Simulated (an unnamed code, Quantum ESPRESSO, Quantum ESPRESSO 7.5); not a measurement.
## Tuning the work function of Pt(100)

Aim: how a monolayer of each of several elements shifts the work function of Pt(100).

Main program and level: Quantum ESPRESSO 7.5; plane-wave DFT, LDA, GBRV ultrasoft pseudopotentials (geometry by the unnamed code with PAW datasets; geometry under PBE).

Experimental background.

For Pt (clean (100) face, which reconstructs), “Anisotropic work function of elemental crystals” (2019, arxiv:1902.07811) quotes earlier work: work function (clean (100) face, which reconstructs) 5.7 eV.

Report form: the programs' logs are mostly left out.

## Step 1: The structure

The cell holds 5 atoms: 5 Pt. Cell: a = 2.772 Å, b = 2.772 Å, c = 23.840 Å, α = 90.0°, β = 90.0°, γ = 90.0°. It derives from Pt. Vacuum lies along c.

This is the clean slab. Each overlayer is one atom a surface cell, set on the hollow site and held there by symmetry.

## Step 2: Relaxation with the unnamed code, clean face

The geometry comes first, from a plane-wave PAW code, so that the later runs on this slab share one structure.

The input, input.yaml:

```yaml
crystal:
  lattice:
    - [2.7718585823, 0.0, 0.0]
    - [0.0, 2.7718585823, 0.0]
    - [0.0, 0.0, 23.84]
  atoms:
    - { symbol: Pt, position: [0.0, 0.0, 0.3355704698] }
    - { symbol: Pt, position: [0.5, 0.5, 0.4177852349] }
    - { symbol: Pt, position: [0.0, 0.0, 0.5] }
    - { symbol: Pt, position: [0.5, 0.5, 0.5822147651] }
    - { symbol: Pt, position: [0.0, 0.0, 0.6644295302] }
kpoints:
  mp_grid: { grid: [10, 10, 1] }
hamiltonian:
  xc: pbe
scf:
  occupations: { method: fermi_dirac, width: 0.1 }
  convergence: { dr2_threshold: 1.0e-08 }
efield:
  axis: 3
  dipole_correction: true
  ramp_position: 0.97
  ramp_width: 0.04
relax:
  f_tol: 0.01
  constraints: [{ sites: [0, 1, 2] }]
output:
  write_potential: true
  write_density: true
  volumetric_format: npy
```

Run with:

```sh
dft run input.yaml --threads 4 --pin off --max-ram 8192MiB --backend cpu --events-out ev --progress --plain --runs-dir out
```

Elapsed: 25 s, on 4 threads of Arm Neoverse V1, shared host; peak memory 0.57 GiB; 97 s of CPU time.

The steps of the relaxation:

| step | energy less that of the first step (eV) | largest force component (eV/Å) |
| --- | --- | --- |
| 1 | 0.0000 | 0.2457 |
| 2 | -0.0009 | 0.1747 |
| 3 | -0.0130 | 0.0394 |
| 4 | -0.0131 | 0.0016 |

Forces are held to the 8 operations that the run works with; a distortion that breaks them can't arise in this run.

The atoms that moved most (Å):

| atom | dx | dy | dz | length |
| --- | --- | --- | --- | --- |
| Pt5 | 0.000 | 0.000 | 0.078 | 0.078 |
| Pt4 | 0.000 | 0.000 | 0.058 | 0.058 |

The relaxed structure:

```xyz
5
Lattice="2.7719 0.0000 0.0000 0.0000 2.7719 0.0000 0.0000 0.0000 23.8400" Properties=species:S:1:pos:R:3
Pt    0.0000    0.0000    8.0000
Pt    1.3859    1.3859    9.9600
Pt    0.0000    0.0000   11.9200
Pt    1.3859    1.3859   13.9382
Pt    0.0000    0.0000   15.9183
```

The relaxation lowers the energy by 3 meV an atom. Held were the atoms numbered 1, 2 and 3; the forces quoted are those on the free ones.

Read from the output:

* free energy: -62613.4395 eV
* energy at zero smearing: -62613.3027 eV
* smearing term TS: 0.2736 eV
* Fermi energy: 6.251 eV
* symmetry operations: 8
* work function of the upper face: 5.691 eV
* work function of the lower face: 5.673 eV
* dipole along the normal: -7.45e-4 e·Å

## Step 3: SCF with pw.x, clean face

The effective screening medium with bc1 puts vacuum on both sides and removes the images along the normal. The slab must sit about z = 0, symmetry is kept, and the .esm1 file holds the planar potential.

Level of this step: plane-wave DFT, LDA, GBRV ultrasoft pseudopotentials (Quantum ESPRESSO 7.5).

The input, clean.esm.in:

```
&control
  prefix = 'clean.esm'
  outdir = './out'
  pseudo_dir = './pseudo'
  calculation = 'scf'
  tprnfor = .true.
/
&system
  ibrav = 0
  nat = 5
  ntyp = 1
  ecutwfc = 40
  ecutrho = 200
  occupations = 'smearing'
  smearing = 'mv'
  degauss = 0.02
  assume_isolated = 'esm'
  esm_bc = 'bc1'
/
&electrons
  conv_thr = 1e-07
  mixing_beta = 0.4
  electron_maxstep = 120
  mixing_mode = 'local-TF'
/
ATOMIC_SPECIES
  Pt  195.0840  pt_lda_v1.4.uspp.F.UPF
CELL_PARAMETERS angstrom
  2.77185858230000 0.00000000000000 0.00000000000000
  0.00000000000000 2.77185858230000 0.00000000000000
  0.00000000000000 0.00000000000000 23.84000000000000
ATOMIC_POSITIONS crystal
  Pt  0.000000000000 0.000000000000 -0.166070926412
  Pt  0.500000000000 0.500000000000 -0.083856161312
  Pt  0.000000000000 0.000000000000 -0.001641396212
  Pt  0.500000000000 0.500000000000 0.083013413335
  Pt  -0.000000000000 0.000000000000 0.166070926412
K_POINTS automatic
  10 10 1 0 0 0
```

Run with:

```sh
OMP_NUM_THREADS=1 mpirun -n 4 pw.x -nk 4 -in clean.esm.in > clean.esm.out
```

Numbers from this step:

- free energy: -14338.1607 eV
- Fermi energy: -6.096 eV
- vacuum line at the lower end of the cell, over the Fermi level: 6.089 eV
- vacuum line at the upper end of the cell, over the Fermi level: 6.102 eV

The potential energy, planar mean oscillates, so the rows of the table below give means over windows of 1.99 Å about each position, cut where the curve ends. Its maxima inside the range that stand out by 2 % of the span (Å: eV): -3.0: -1.93, -1.0: -2.29, 1.0: -1.60, 3.0: -1.66. Its minima: -4.0: -20.6, -2.0: -21.0, 0.0: -21.0, 2.0: -20.9, 4.0: -20.6.

Electrostatic potential energy of an electron; zero at the Fermi level. Potential energy, planar mean against z; means over each step:

z (Å), potential energy, planar mean (eV) and a bar from the least value:
```
   -10.93        6.1 ##############################
    -8.94        6.1 ##############################
    -6.95        6.0 ##############################
    -4.96       -2.8 ###############
    -2.96      -11.9 
    -0.97      -12.2 
     1.02      -11.4 #
     3.01      -11.6 #
     5.00       -2.3 ################
     6.99        6.1 ##############################
     8.98        6.1 ##############################
    10.96        6.1 ##############################
```

The vacuum levels are read from the outermost 0.7 Å of the cell on either side.

The run needed 36 iterations to bring the estimated error under 1e-07 Ry; the largest force on any atom, held or free, is 0.80 eV/Å.

Inside the slab this potential holds the local part of the pseudopotentials, which can be repulsive at the nuclei; only its value in the vacuum has a meaning of its own.

## Step 4: Projections on atomic orbitals, clean face

Projections on atomic orbitals tell which layers and orbitals hold the states near the zero of energy.

The input, clean.pdos.in:

```
&projwfc
  prefix = 'clean.esm'
  outdir = './out'
  filpdos = 'clean.pdos'
  Emin = -14.096
  Emax = -2.096
  DeltaE = 0.1
  ngauss = 0
  degauss = 0.01
/
```

Run with:

```sh
OMP_NUM_THREADS=1 mpirun -n 4 projwfc.x -in clean.pdos.in > clean.pdos.out
```

Numbers from this step:

```
spilling of the projection : 6.00e-4
```

Projected DOS an atom over height of the atomic layer and energy from the Fermi level. Columns are the atomic layers from the bottom up.

Ten even steps from '_' (0.08 states/eV) to '@' (2.65 states/eV), each cell a mean:
```
__________
..______..
--::::::--
**********
##++==**##
%%==--++@@
##======##
%%==++==##
**--==--**
%%====++%%
==========
**%%@@##**
====**====
==++++++==
--==--==--
::++--**--
--**==**--
::++**==..
__----::__
__::::..__
__________
__________
```
Columns: height of the atomic layer (Å) from -3.96 to 3.96; rows upwards: energy from the Fermi level (eV) from -8.00 to 1.50.

The atomic orbitals miss 0.1 % of the occupied states; for empty states the projections can miss much more.

## Step 5: Geometry from the unnamed code, Li overlayer

Level of this step: plane-wave DFT, PBE, unnamed-code PAW (unnamed code).

System of this step: Pt(100), 5 layers, one monolayer of Li on hollow sites. The cell holds 6 atoms: 5 Pt and 1 Li. Cell: a = 2.772 Å, b = 2.772 Å, c = 26.840 Å, α = 90.0°, β = 90.0°, γ = 90.0°. It derives from Pt. Vacuum lies along c.

input.yaml, the sections that differ from step 2:

```yaml
crystal:
  lattice:
    - [2.7718585823, 0.0, 0.0]
    - [0.0, 2.7718585823, 0.0]
    - [0.0, 0.0, 26.84]
  atoms:
    - { symbol: Pt, position: [0.0, 0.0, 0.3092399404] }
    - { symbol: Pt, position: [0.5, 0.5, 0.3822652757] }
    - { symbol: Pt, position: [0.0, 0.0, 0.455290611] }
    - { symbol: Pt, position: [0.5, 0.5, 0.5283159463] }
    - { symbol: Pt, position: [0.0, 0.0, 0.6013412817] }
    - { symbol: Li, position: [0.5, 0.5, 0.6672360387] }
# kpoints, hamiltonian, scf, efield, relax, output: as in step 2
```

Run with:

```sh
dft run input.yaml --threads 4 --pin off --max-ram 8192MiB --backend cpu --events-out ev --progress --plain --runs-dir out
```

Wall time 27 s (4 threads); peak memory 0.61 GiB.

The steps of the relaxation:

| step | energy less that of the first step (eV) | largest force component (eV/Å) |
| --- | --- | --- |
| 1 | 0.0000 | 0.9950 |
| 2 | -0.0666 | 0.2888 |
| 3 | -0.0718 | 0.0115 |
| 4 | -0.0718 | 0.0019 |

The atoms that moved most (Å):

| atom | dx | dy | dz | length |
| --- | --- | --- | --- | --- |
| Pt5 | 0.000 | 0.000 | 0.170 | 0.170 |
| Pt4 | 0.000 | 0.000 | 0.070 | 0.070 |
| Li6 | 0.000 | 0.000 | 0.040 | 0.040 |

The relaxation lowers the energy by 12 meV an atom. Held were the atoms numbered 1, 2 and 3; the forces quoted are those on the free ones.

Read from the output:

| Item | Value |
| --- | --- |
| free energy | -62819.5457 eV |
| energy at zero smearing | -62819.4157 eV |
| smearing term TS | 0.2600 eV |
| Fermi energy | 6.329 eV |
| work function of the upper face | 2.585 eV |
| work function of the lower face | 5.643 eV |
| dipole along the normal | 0.1299 e·Å |

## Step 6: Ground state, Li overlayer

Level of this step: plane-wave DFT, LDA, GBRV ultrasoft pseudopotentials (Quantum ESPRESSO 7.5).

The input, Li.esm.in:

```
&control
  prefix = 'Li.esm'
  outdir = './out'
  pseudo_dir = './pseudo'
  calculation = 'scf'
  tprnfor = .true.
/
&system
  ibrav = 0
  nat = 6
  ntyp = 2
  ecutwfc = 40
  ecutrho = 200
  occupations = 'smearing'
  smearing = 'mv'
  degauss = 0.02
  assume_isolated = 'esm'
  esm_bc = 'bc1'
/
&electrons
  conv_thr = 1e-07
  mixing_beta = 0.4
  electron_maxstep = 120
  mixing_mode = 'local-TF'
/
ATOMIC_SPECIES
  Pt  195.0840  pt_lda_v1.4.uspp.F.UPF
  Li  6.9400  li_lda_v1.4.uspp.F.UPF
CELL_PARAMETERS angstrom
  2.77185858230000 0.00000000000000 0.00000000000000
  0.00000000000000 2.77185858230000 0.00000000000000
  0.00000000000000 0.00000000000000 26.84000000000000
ATOMIC_POSITIONS crystal
  Pt  0.000000000000 0.000000000000 -0.179739085912
  Pt  0.500000000000 0.500000000000 -0.106713750612
  Pt  0.000000000000 0.000000000000 -0.033688415312
  Pt  0.500000000000 0.500000000000 0.041933700440
  Pt  0.000000000000 -0.000000000000 0.118697274750
  Li  0.500000000000 0.500000000000 0.179739085912
K_POINTS automatic
  10 10 1 0 0 0
```

Run with:

```sh
OMP_NUM_THREADS=1 mpirun -n 4 pw.x -nk 4 -in Li.esm.in > Li.esm.out
```

Residual by cycle:

cycle, log10 residual and a bar from the least value:
```
        1        3.6 
        2        4.3 #####################
        3        4.3 ###################
        4        4.4 #######################
        5        4.4 #######################
        6        4.4 #######################
        7        4.5 ##########################
        8        4.6 ############################
        9        4.6 ############################
       10        4.7 ##############################
```

The run ended with an error.

After 10 cycles the residual stands at 46266.

The message is a late symptom: the SCF loop had diverged, with an estimated accuracy of 4.63e+04 Ry in its last cycle.

## Step 7: Geometry from the unnamed code, Na overlayer

Level of this step: plane-wave DFT, PBE, unnamed-code PAW (unnamed code).

System of this step: Pt(100), 5 layers, one monolayer of Na on hollow sites. The cell holds 6 atoms: 5 Pt and 1 Na. Cell: a = 2.772 Å, b = 2.772 Å, c = 26.840 Å, α = 90.0°, β = 90.0°, γ = 90.0°. It derives from Pt. Vacuum lies along c.

input.yaml, as its differences from the input of step 5:

```diff
@@ -11,3 +11,3 @@
     - { symbol: Pt, position: [0.0, 0.0, 0.6013412817] }
-    - { symbol: Li, position: [0.5, 0.5, 0.6672360387] }
+    - { symbol: Na, position: [0.5, 0.5, 0.6869435144] }
 kpoints:
```

Run with:

```sh
dft run input.yaml --threads 4 --pin off --max-ram 8192MiB --backend cpu --events-out ev --progress --plain --runs-dir out
```

Elapsed: 29 s, on 4 threads; peak memory 0.62 GiB.

Step by step:

| step | energy less that of the first step (eV) | largest force component (eV/Å) |
| --- | --- | --- |
| 1 | 0.0000 | 0.6557 |
| 2 | -0.0203 | 0.4675 |
| 3 | -0.0406 | 0.0480 |
| 4 | -0.0411 | 0.0026 |

Forces are held to the 8 operations that the run works with; a distortion that breaks them can't arise in this run.

The atoms that moved most (Å):

| atom | dx | dy | dz | length |
| --- | --- | --- | --- | --- |
| Pt5 | 0.000 | 0.000 | 0.141 | 0.141 |
| Pt4 | 0.000 | 0.000 | 0.069 | 0.069 |
| Na6 | 0.000 | 0.000 | 0.051 | 0.051 |

The relaxation lowers the energy by 7 meV an atom. Held were the atoms numbered 1, 2 and 3; the forces quoted are those on the free ones.

This step gave:

* free energy: -64100.4919 eV
* energy at zero smearing: -64100.3577 eV
* smearing term TS: 0.2683 eV
* Fermi energy: 6.605 eV
* work function of the upper face: 3.193 eV
* work function of the lower face: 5.647 eV
* dipole along the normal: 0.1042 e·Å

## Step 8: Self-consistent run, Na overlayer

Level of this step: plane-wave DFT, LDA, GBRV ultrasoft pseudopotentials (Quantum ESPRESSO 7.5).

The input, Na.esm.in:

```
&control
  prefix = 'Na.esm'
  outdir = './out'
  pseudo_dir = './pseudo'
  calculation = 'scf'
  tprnfor = .true.
/
&system
  ibrav = 0
  nat = 6
  ntyp = 2
  ecutwfc = 40
  ecutrho = 200
  occupations = 'smearing'
  smearing = 'mv'
  degauss = 0.02
  assume_isolated = 'esm'
  esm_bc = 'bc1'
/
&electrons
  conv_thr = 1e-07
  mixing_beta = 0.4
  electron_maxstep = 120
  mixing_mode = 'local-TF'
/
ATOMIC_SPECIES
  Pt  195.0840  pt_lda_v1.4.uspp.F.UPF
  Na  22.9898  na_lda_v1.5.uspp.F.UPF
CELL_PARAMETERS angstrom
  2.77185858230000 0.00000000000000 0.00000000000000
  0.00000000000000 2.77185858230000 0.00000000000000
  0.00000000000000 0.00000000000000 26.84000000000000
ATOMIC_POSITIONS crystal
  Pt  0.000000000000 0.000000000000 -0.189802205817
  Pt  0.500000000000 0.500000000000 -0.116776870517
  Pt  0.000000000000 0.000000000000 -0.043751535217
  Pt  0.500000000000 0.500000000000 0.031828123857
  Pt  0.000000000000 0.000000000000 0.107548668297
  Na  0.500000000000 0.500000000000 0.189802205817
K_POINTS automatic
  10 10 1 0 0 0
```

Run with:

```sh
OMP_NUM_THREADS=1 mpirun -n 4 pw.x -nk 4 -in Na.esm.in > Na.esm.out
```

The run ended without convergence. The estimated SCF accuracy went from 764 Ry in the first cycle kept to 0.00171 Ry at best and 0.00171 Ry in the last.

More iterations help only where the error still falls; otherwise the mixing, the start or the set-up has to change.

## Step 9: Relaxation with the unnamed code, Mg overlayer

Level of this step: plane-wave DFT, PBE, unnamed-code PAW (unnamed code).

System of this step: Pt(100), 5 layers, one monolayer of Mg on hollow sites. The cell holds 6 atoms: 5 Pt and 1 Mg. Cell: a = 2.772 Å, b = 2.772 Å, c = 26.840 Å, α = 90.0°, β = 90.0°, γ = 90.0°. It derives from Pt. Vacuum lies along c.

input.yaml, as its differences from the input of step 7:

```diff
@@ -11,3 +11,3 @@
     - { symbol: Pt, position: [0.0, 0.0, 0.6013412817] }
-    - { symbol: Na, position: [0.5, 0.5, 0.6869435144] }
+    - { symbol: Mg, position: [0.5, 0.5, 0.6742686544] }
 kpoints:
```

Run with:

```sh
dft run input.yaml --threads 4 --pin off --max-ram 8192MiB --backend cpu --events-out ev --progress --plain --runs-dir out
```

The job ended after 28 s (4 threads; peak memory 0.63 GiB; 1.8 min of CPU time).

Step by step:

| step | energy less that of the first step (eV) | largest force component (eV/Å) |
| --- | --- | --- |
| 1 | 0.0000 | 1.2625 |
| 2 | -0.0903 | 0.3669 |
| 3 | -0.0964 | 0.0162 |
| 4 | -0.0966 | 0.0079 |

The atoms that moved most (Å):

| atom | dx | dy | dz | length |
| --- | --- | --- | --- | --- |
| Pt5 | 0.000 | 0.000 | 0.202 | 0.202 |
| Mg6 | 0.000 | 0.000 | 0.083 | 0.083 |
| Pt4 | 0.000 | 0.000 | 0.064 | 0.064 |

The relaxed structure:

```xyz
6
Lattice="2.7719 0.0000 0.0000 0.0000 2.7719 0.0000 0.0000 0.0000 26.8400" Properties=species:S:1:pos:R:3
Pt    0.0000    0.0000    8.3000
Pt    1.3859    1.3859   10.2600
Pt    0.0000    0.0000   12.2200
Pt    1.3859    1.3859   14.2439
Pt    0.0000    0.0000   16.3422
Mg    1.3859    1.3859   18.1800
```

The relaxation lowers the energy by 16 meV an atom. Held were the atoms numbered 1, 2 and 3; the forces quoted are those on the free ones.

Numbers from this step:

* free energy: -64538.4509 eV
* energy at zero smearing: -64538.3174 eV
* smearing term TS: 0.2670 eV
* Fermi energy: 6.583 eV
* work function of the upper face: 3.932 eV
* work function of the lower face: 5.654 eV
* dipole along the normal: 0.07309 e·Å

## Step 10: SCF with pw.x, Mg overlayer

Level of this step: plane-wave DFT, LDA, GBRV ultrasoft pseudopotentials (Quantum ESPRESSO 7.5).

The input, Mg.esm.in:

```
&control
  prefix = 'Mg.esm'
  outdir = './out'
  pseudo_dir = './pseudo'
  calculation = 'scf'
  tprnfor = .true.
/
&system
  ibrav = 0
  nat = 6
  ntyp = 2
  ecutwfc = 40
  ecutrho = 200
  occupations = 'smearing'
  smearing = 'mv'
  degauss = 0.02
  assume_isolated = 'esm'
  esm_bc = 'bc1'
/
&electrons
  conv_thr = 1e-07
  mixing_beta = 0.4
  electron_maxstep = 120
  mixing_mode = 'local-TF'
/
ATOMIC_SPECIES
  Pt  195.0840  pt_lda_v1.4.uspp.F.UPF
  Mg  24.3050  mg_lda_v1.4.uspp.F.UPF
CELL_PARAMETERS angstrom
  2.77185858230000 0.00000000000000 0.00000000000000
  0.00000000000000 2.77185858230000 0.00000000000000
  0.00000000000000 0.00000000000000 26.84000000000000
ATOMIC_POSITIONS crystal
  Pt  0.000000000000 0.000000000000 -0.184053039388
  Pt  0.500000000000 0.500000000000 -0.111027704088
  Pt  0.000000000000 0.000000000000 -0.038002368788
  Pt  0.500000000000 0.500000000000 0.037405538266
  Pt  0.000000000000 0.000000000000 0.115581743018
  Mg  0.500000000000 0.500000000000 0.184053039388
K_POINTS automatic
  10 10 1 0 0 0
```

Run with:

```sh
OMP_NUM_THREADS=1 mpirun -n 4 pw.x -nk 4 -in Mg.esm.in > Mg.esm.out
```

This step gave:

```
free energy                                                    : -16041.2796 eV
Fermi energy                                                   : -5.069 eV
vacuum line at the lower end of the cell, over the Fermi level : 6.068 eV
vacuum line at the upper end of the cell, over the Fermi level : 4.069 eV
```

The potential energy, planar mean oscillates, so the rows of the table below give means over windows of 2.01 Å about each position, cut where the curve ends. Its maxima inside the range that stand out by 2 % of the span (Å: eV): -3.9: -2.09, -2.0: -2.26, 0.0: -1.44, 2.0: -0.821, 4.1: -2.53. Its minima: -4.9: -20.6, -3.0: -21.0, -1.0: -21.0, 1.0: -20.9, 3.1: -20.9, 4.9: -12.6.

Electrostatic potential energy of an electron; zero at the Fermi level. The potential energy, planar mean by z; means over each step:

z (Å), potential energy, planar mean (eV) and a bar from the least value:
```
   -12.41        6.1 ##############################
   -10.40        6.1 ##############################
    -8.39        6.1 ##############################
    -6.38        2.5 ########################
    -4.38      -11.7 #
    -2.37      -12.2 
    -0.36      -11.4 #
     1.65      -10.7 ##
     3.66      -11.4 #
     5.67       -4.1 #############
     7.68        3.8 ##########################
     9.70        4.1 ###########################
    11.70        4.1 ###########################
```

The covered face stands at 4.07 eV against 6.10 eV when clean.

Inside the slab this potential holds the local part of the pseudopotentials, which can be repulsive at the nuclei; only its value in the vacuum has a meaning of its own.

## Step 11: Projections on atomic orbitals, Mg overlayer

The input, Mg.pdos.in:

```
&projwfc
  prefix = 'Mg.esm'
  outdir = './out'
  filpdos = 'Mg.pdos'
  Emin = -13.069
  Emax = -1.069
  DeltaE = 0.1
  ngauss = 0
  degauss = 0.01
/
```

Run with:

```sh
OMP_NUM_THREADS=1 mpirun -n 4 projwfc.x -in Mg.pdos.in > Mg.pdos.out
```

Numbers from this step:

* spilling of the projection: 0.002

Projected DOS an atom over height of the atomic layer and energy from the Fermi level. Columns are the atomic layers from the bottom up.

Ten even steps from '0' (0.03 states/eV) to '9' (2.36 states/eV), each cell a mean:
```
000010
111121
322210
778640
756740
953650
945560
946570
745680
844790
666680
799780
457670
566570
354490
364670
374540
277530
134220
022110
000000
000000
```
Columns: height of the atomic layer (Å) from -4.94 to 4.94 (not evenly spaced); rows upwards: energy from the Fermi level (eV) from -8.00 to 1.50.

The atomic orbitals miss 0.2 % of the occupied states; for empty states the projections can miss much more.

(Continued in part 2 of 2.)

[Logs are printed without paths, hosts, clocks, repeated set-up lines and the standing remarks that a program may print on its own settings, such as how far it seeks lower states.]

[Hosts, paths, dates, database ids (printed as entryN), source tags and the programs' standing remarks are cut or masked in the printed files.]

[Maps of the electrostatic potential energy from the unnamed code leave out the sawtooth potential of an applied field or a dipole correction, so their vacuum need not be flat; planar profiles and work functions include it.]
